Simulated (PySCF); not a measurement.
Gas-phase reaction: 3 B(OH)3 ⇌ (HBO2)3 + 3 H2O

Energies from PySCF (xtb for GFN2), thermal terms from the rigid-rotor harmonic-oscillator model, ideal gas at 1 bar. S°(298 K) at PBE0/def2-TZVP differs from the NASA 1993 table for (HBO2)3 (+10 J/mol/K); whether the harmonic model or the table's entry is off was not settled. † marks an energy on the PBE0/def2-TZVP geometry and frequencies; other levels use their own. CCSD(T) freezes the core. 6-31G* has spherical d functions here. All species are closed-shell singlets. B3LYP is the form with VWN-RPA correlation. CCSD(T) isn't extrapolated to the basis-set limit. The harmonic model lacks anharmonicity and excited electronic states, which grow with temperature; levels with a mode under 35 cm⁻¹ are left out. Internal rotation in B(OH)3, (HBO2)3 is treated as a harmonic vibration of one conformer, which makes the entropy rough.

ΔH° and ΔS° at 298 K: B3LYP/def2-TZVP† 58 kJ, 113 J/K; CCSD(T)/def2-SVP† 67 kJ, 113 J/K; GFN2-xTB 43 kJ, 114 J/K; HF/6-31G* 52 kJ, 114 J/K; PBE0/def2-TZVP 57 kJ, 113 J/K.

Problem. With the heat capacities included, give log10 K (1 bar) at 500, 600, 1200, 1800, 2500 K from B3LYP/def2-TZVP†, CCSD(T)/def2-SVP†, GFN2-xTB, HF/6-31G*, PBE0/def2-TZVP.

Solution. 
```csv
T (K),B3LYP/def2-TZVP†,CCSD(T)/def2-SVP†,GFN2-xTB,HF/6-31G*,PBE0/def2-TZVP
500,-0.2,-1.0,1.5,0.6,0.0
600,0.9,0.1,2.3,1.5,1.0
1200,3.3,2.9,4.0,3.7,3.3
1800,3.9,3.7,4.5,4.3,4.0
2500,4.2,4.1,4.6,4.5,4.3
```
